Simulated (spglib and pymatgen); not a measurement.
**HoNiSn structure problem**

```cif
data_Ho4Ni4Sn4
_chemical_formula_sum 'Ho4 Ni4 Sn4'
_space_group_name_H-M_alt 'P 1'
_space_group_IT_number 1
_cell_length_a 7.06426
_cell_length_b 4.41782
_cell_length_c 7.64255
_cell_angle_alpha 90.000
_cell_angle_beta 90.000
_cell_angle_gamma 90.000
loop_
_space_group_symop_operation_xyz
  'x, y, z'
loop_
_atom_site_label
_atom_site_type_symbol
_atom_site_fract_x
_atom_site_fract_y
_atom_site_fract_z
_atom_site_occupancy
Ho1 Ho 0.48685 0.25000 0.20075 1
Ho2 Ho 0.51315 0.75000 0.79925 1
Ho3 Ho 0.01315 0.75000 0.70075 1
Ho4 Ho 0.98685 0.25000 0.29925 1
Ni1 Ni 0.29623 0.75000 0.41258 1
Ni2 Ni 0.70377 0.25000 0.58742 1
Ni3 Ni 0.20377 0.25000 0.91258 1
Ni4 Ni 0.79623 0.75000 0.08742 1
Sn1 Sn 0.31235 0.25000 0.58508 1
Sn2 Sn 0.68765 0.75000 0.41492 1
Sn3 Sn 0.18765 0.75000 0.08508 1
Sn4 Sn 0.81235 0.25000 0.91492 1
```

Q: Reduce this cell to its standard setting and name the space group.

A: Orthorhombic, point group mmm, Pearson symbol oP12; the primitive cell holds 12 atoms. Sites, in one of the equivalent choices of origin:

Space group Pnma (No. 62); a = 7.064 Å, b = 4.418 Å, c = 7.643 Å, α = β = γ = 90.00°

```
atom  site  symmetry       x       y       z
----  ----  --------  ------  ------  ------
Ho      4c       .m.  0.4869  0.2500  0.2007
Ni      4c       .m.  0.2038  0.2500  0.9126
Sn      4c       .m.  0.1876  0.7500  0.0851
```

Coordinates from mp-31176 of the Materials Project (computed, not measured). (spglib and pymatgen; tolerance 0.01 Å.)
